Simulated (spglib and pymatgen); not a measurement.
**SnTePbSe in R3m**

Space group R3m, hexagonal axes (No. 160); a = b = 4.4739 Å, c = 21.9219 Å, α = β = 90.00°, γ = 120.00°

```tsv
atom	site	symmetry	x	y	z
Sn	3a	3m	0.0000	0.0000	0.5047
Te	3a	3m	0.0000	0.0000	0.7525
Pb	3a	3m	0.0000	0.0000	0.9947
Se	3a	3m	0.0000	0.0000	0.2480
```

Question: How many optical modes are there at Γ, of which symmetry, and which show in IR and Raman spectra?

Answer: Point group 3m, 4 atoms in the primitive cell, 12 modes. Γ = 4A1 + 4E. Acoustic: A1 + E. IR active: 3A1 + 3E. Raman active: 3A1 + 3E. Silent: none. (Labels as in phonopy's character tables, standard setting.)

Question: State what symmetry allows for the dielectric, piezoelectric and elastic tensors.

Answer: 
| Property | Result |
|---|---|
| Point group | 3m |
| Centre of inversion | no |
| Chiral (Sohncke) group | no |
| Spontaneous polarisation | allowed, components z |
| Dielectric tensor | 2 independent; non-zero ε11, ε22, ε33 |
| Piezoelectric tensor | 4 independent; non-zero d15, d16, d21, d22, d24, d31, d32, d33 |
| Elastic tensor | 6 independent; non-zero C11, C12, C13, C14, C22, C23, C24, C33, C44, C55, C56, C66 |

(Cartesian frame: a along x, b in the xy plane; Voigt indices.)

Structure: Materials Project mp-1218892, relaxed with DFT. (spglib and pymatgen; tolerance 0.01 Å.)
